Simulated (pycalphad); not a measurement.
All values are pycalphad results on the COST 507 light-alloy database (1999) (1 atm), not direct measurements. The database dates from 1999; later assessments differ in places, in temperatures and in the compounds included. Amounts are mole fractions of atoms.

Problem. Give the equilibrium state of Sn-50.5Al (at.%) at 550 K.

Solution. 
```
T = 550.00 K, P = 101325 Pa, N = 1 mol of atoms
G = -24456 J/mol, H = 10840 J/mol, S = 64.18 J/(mol K)  (SER reference)
chemical potentials (J/mol): Sn -31327, Al -17722
phase             fraction      x(Sn)      x(Al)
LIQUID              0.5128     0.9652     0.0348
FCC_A1              0.4872   9.61e-05     0.9999
```

Problem. Give the equilibrium state of Sn-50.5Al (at.%) at 400 K.

Solution. 
```
T = 400.00 K, P = 101325 Pa, N = 1 mol of atoms
G = -16264 J/mol, H = 2722 J/mol, S = 47.47 J/(mol K)  (SER reference)
chemical potentials (J/mol): Sn -20911, Al -11710
phase             fraction      x(Sn)      x(Al)
FCC_A1              0.5039   1.76e-06     1.0000
BCT_A5              0.4961     0.9978     0.0022
```

FCC_A1 is fcc; BCT_A5 is bct (Sn).
